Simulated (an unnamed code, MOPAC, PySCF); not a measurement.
Quantity: isomer energy relative to the lowest isomer of its set, in kcal/mol, for 18 gas-phase cases. Each level is set beside frozen-core CCSD(T)/cc-pVTZ (unnamed code) at the same geometry; that level has limits of its own, so these are differences and not errors against nature. The cases were drawn at random from main-group species without core potentials whose T1 diagnostic is under 0.02 (0.04 for open shells) and whose DFT solution showed no instability where it was tested. HF, MP2 and DFT values come from PySCF or the unnamed code, semi-empirical ones (differences of heats of formation) from MOPAC.

| case | reference level | PBE-D3(BJ)/def2-TZVP |
|---|---|---|
| `CC1=C[Si@@H]1C` against `C#CC[SiH2]C` | 0.43 | -4.99 |
| `C=C(C)S` (C–C–S–H torsion 0°) against `CC(C)=S` | 4.70 | 4.39 |
| `B1[C@@H]2O[C@H]12` against `C=CB=O` | 98.7 | 90.7 |
| `C1[C@H]2C[C@@H]12` against `C=CC=C` (C–C–C–C torsion 180°) | 26.9 | 22.9 |
| `[SiH3][Si@@H]1O[SiH2]1` against `O1[SiH2][SiH2][SiH2]1` | 27.6 | 24.9 |
| `[SiH2]=C[SiH2][SiH3]` (Si–C–Si–Si torsion 0°) against `C1[SiH2][SiH2][SiH2]1` | 29.1 | 31.5 |
| `[H]/N=C/NCO` against `NCNC=O` | 8.44 | 9.88 |
| `CCC1C=C1` (C–C–C–C torsion 147°) against `C=C/C=C/C` (C–C–C–C torsion 180°) | 37.2 | 36.3 |
| `NC/N=C\O` against `NCNC=O` | 9.82 | 10.7 |
| `BOCC` (B–O–C–C torsion 115°) against `CB(C)O` (C–B–O–H torsion 2°) | 31.6 | 31.9 |
| `O=[SiH][SiH2][SiH3]` (O–Si–Si–Si torsion 8°) against `O1[SiH2][SiH2][SiH2]1` | 42.8 | 39.2 |
| `C[C@@H]1C=CC1` against `C=C/C=C/C` (C–C–C–C torsion 180°) | 12.1 | 12.3 |
| `O=[Si](O)[SiH2][SiH3]` (Si–Si–O–H torsion -178°, O–Si–Si–Si torsion -108°) against `O1[SiH2]O[SiH2][SiH2]1` | 68.1 | 58.5 |
| `BB1BC1` against `BBB=C` | 4.07 | 2.43 |
| `O=[SiH][Si@@H](O)[SiH3]` (O–Si–Si–Si torsion 119°, Si–Si–O–H torsion -2°) against `O1[SiH2]O[SiH2][SiH2]1` | 83.6 | 73.5 |
| `N=C=CN` against `CNC#N` | 23.7 | 17.3 |
| `[SiH3][Si@@H]1C[SiH2]1` against `C1[SiH2][SiH2][SiH2]1` | 19.2 | 18.3 |
| `[H]/N=C/OCN` against `NCNC=O` | 15.8 | 17.3 |

```tsv
level	cases	mean signed difference	mean absolute difference	largest
B3LYP-D3(BJ)/def2-TZVP	4	+1.47	2.35	+4.46
PBE-D3(BJ)/def2-TZVP	18	-2.62	3.36	-10.1
r2SCAN-D4/def2-TZVP	6	-0.24	1.82	-4.74
ωB97X-D3(BJ)/def2-TZVP	5	+2.48	2.89	+5.62
frozen-core MP2/cc-pVTZ	18	-0.18	1.37	-5.62
B3LYP/3-21G	15	+4.53	6.42	+21.7
B3LYP/6-311+G**	15	-0.58	3.81	-10.1
B3LYP/6-31G*	15	-0.81	2.72	-8.86
B3LYP/LANL2DZ	5	-9.09	11.0	-20.2
BP86/6-31G*	15	-3.84	4.64	-11.1
M06-2X/6-31G*	15	-1.40	4.34	-10.6
PBE/6-31G*	15	-4.54	5.45	-11.9
SVWN5/6-31G*	15	-5.15	5.85	-15.5
frozen-core MP2/6-31G*	15	-0.76	3.34	+8.97
HF/3-21G	15	+12.6	12.6	+31.3
HF/6-31G*	15	+4.91	6.06	+13.6
HF/STO-3G	15	+2.34	13.9	+29.0
HF/cc-pVTZ	18	+4.54	4.96	+13.5
AM1	15	+3.82	10.1	+38.9
PM3	15	+5.99	8.38	+30.0
PM6	15	-1.53	6.33	+15.0
PM7	15	-0.43	7.34	-20.6
```

PBE-D3(BJ)/def2-TZVP lies farthest off for `O=[SiH][Si@@H](O)[SiH3]` (O–Si–Si–Si torsion 119°, Si–Si–O–H torsion -2°) against `O1[SiH2]O[SiH2][SiH2]1` (-10.1 kcal/mol); `O=[Si](O)[SiH2][SiH3]` (Si–Si–O–H torsion -178°, O–Si–Si–Si torsion -108°) against `O1[SiH2]O[SiH2][SiH2]1` (-9.61 kcal/mol); `B1[C@@H]2O[C@H]12` against `C=CB=O` (-7.98 kcal/mol). It lies closest for `C[C@@H]1C=CC1` against `C=C/C=C/C` (C–C–C–C torsion 180°) (+0.22 kcal/mol); `BOCC` (B–O–C–C torsion 115°) against `CB(C)O` (C–B–O–H torsion 2°) (+0.27 kcal/mol); `C=C(C)S` (C–C–S–H torsion 0°) against `CC(C)=S` (-0.31 kcal/mol).
